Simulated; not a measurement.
Planning a run of the program on CsPbCl3 (Pm-3m). The input:

```yaml
crystal:
  lattice:
    - [5.605, 0.0, 0.0]
    - [0.0, 5.605, 0.0]
    - [0.0, 0.0, 5.605]
  atoms:
    - { symbol: Cs, position: [0.0, 0.0, 0.0] }
    - { symbol: Pb, position: [0.5, 0.5, 0.5] }
    - { symbol: Cl, position: [0.5, 0.5, 0.0] }
    - { symbol: Cl, position: [0.0, 0.5, 0.5] }
    - { symbol: Cl, position: [0.5, 0.0, 0.5] }
kpoints:
  mp_grid: { grid: [6, 6, 6] }
hamiltonian:
  xc: pbe
scf:
  occupations: { method: fixed }
gw:
  n_empty_bands: 120
  ecut_chi: 110
  qp_bands: [v1, c1]
  qp_kpoints: []
  bse:
    transition_bands: [v2, c3]
    qp_source: scissors
    spin: singlet
    broadening: 0.1
    e_max: 6
    de: 0.05
    n_excitons: 8
    scissors: 1.35
```

```sh
dft run input.yaml --threads 3 --pin off --max-ram 64512MiB --backend cuda --events-out ev --progress --plain --runs-dir out --devices 1 --max-vram 24GiB  # rebuilt from the run's record
```

**Question.** How long will it take on 1 × NVIDIA H100 80GB HBM3 (shared by 3 runs) with 3 threads of AMD EPYC 7R13 (Zen 3), shared host, and how much memory?

It took 22 s; on shared hardware allow 11 s to 45 s. Peak host memory was 2.3 GiB. The sizes that set the cost: 3407 plane waves a state, 20 irreducible k points, 142 bands summed, 461 plane waves in the screening, 1350 rows in the electron-hole matrix and 6 SCF cycles.

The kernel grows as the square of the matrix size, and full diagonalisation as its cube.

[Paths, hosts, dates, memory and timing lines, banners, echoed tables and standing remarks are left out of the program output.]

[Logs are printed without paths, hosts, clocks, repeated set-up lines and the standing remarks that a program may print on its own settings, such as how far it seeks lower states.]

[Runs of the session that timed out or met a known fault of the program may be left out.]

[Cells called generated may have been cut or substituted from an entry of the Crystallography Open Database or the Materials Project.]

[Hosts, paths, dates, database ids (printed as entryN), source tags and the programs' standing remarks are cut or masked in the printed files.]
